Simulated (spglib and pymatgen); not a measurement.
Space group P-3m1 (No. 164); a = b = 3.852 Å, c = 7.126 Å, α = β = 90.00°, γ = 120.00°

| atom | site | symmetry | x | y | z |
|---|---|---|---|---|---|
| Sr | 1a | -3m. | 0.0000 | 0.0000 | 0.0000 |
| Mn | 2d | 3m. | 0.6667 | 0.3333 | 0.3878 |
| P | 2d | 3m. | 0.3333 | 0.6667 | 0.2941 |

In a 2×2×2 supercell of the conventional cell, repeated periodically, the Sr atom at (0.0000, 0.0000, 0.0000) of the first cell is replaced by Sc; no atom relaxes.

Problem. What space group results, and how do the sites split?

Solution. Trigonal, point group -3m (order 12, from 12), Pearson symbol hP40. Sites in one of the equivalent settings:

Space group P-3m1 (No. 164); a = 7.703 Å, b = 7.703 Å, c = 14.252 Å, α = 90.00°, β = 90.00°, γ = 120.00°

| atom | site | symmetry | x | y | z |
|---|---|---|---|---|---|
| Sc | 1a | -3m. | 0.0000 | 0.0000 | 0.0000 |
| Sr | 1b | -3m. | 0.0000 | 0.0000 | 0.5000 |
| Sr | 3e | .2/m. | 0.0000 | 0.5000 | 0.0000 |
| Sr | 3f | .2/m. | 0.5000 | 0.5000 | 0.5000 |
| Mn | 6i | .m. | 0.3333 | 0.1667 | 0.1939 |
| Mn | 6i | .m. | 0.1667 | 0.3333 | 0.3061 |
| Mn | 2d | 3m. | 0.3333 | 0.6667 | 0.1939 |
| Mn | 2d | 3m. | 0.6667 | 0.3333 | 0.3061 |
| P | 6i | .m. | 0.3333 | 0.1667 | 0.3530 |
| P | 6i | .m. | 0.1667 | 0.3333 | 0.1470 |
| P | 2d | 3m. | 0.3333 | 0.6667 | 0.3530 |
| P | 2d | 3m. | 0.6667 | 0.3333 | 0.1470 |

Structure: Materials Project mp-5589, relaxed with DFT. By spglib and pymatgen, symprec 0.01 Å.
